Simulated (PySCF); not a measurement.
AlF, SMILES [F][Al] (connectivity only; charge and spin as stated), neutral, multiplicity 1.

Coordinates come from a PBE0-D3(BJ)/def2-TZVPD optimisation.

Two levels are set side by side: PBE/def2-TZVPD (PySCF) and HF/def2-TZVPD (PySCF). Same geometry, gas phase. Differences are taken from unrounded values.

```json
[
 {"quantity": "orbital gap (eV)", "HF": "10.35", "PBE": "4.14", "PBE minus HF": "-6.21"},
 {"quantity": "highest occupied level (eV)", "HF": "-9.20", "PBE": "-6.23", "PBE minus HF": "2.97"},
 {"quantity": "lowest empty level (eV)", "HF": "1.15", "PBE": "-2.09", "PBE minus HF": "-3.23"},
 {"quantity": "dipole moment (D)", "HF": "1.40", "PBE": "1.44", "PBE minus HF": "0.03"},
 {"quantity": "mean polarisability (bohr³)", "HF": "40.2", "PBE": "40.3", "PBE minus HF": "0.1"}
]
```

Without exact exchange PBE keeps part of each electron's self-repulsion, which lifts occupied levels and narrows the gap. Differences between two approximate levels are no errors against the true value.
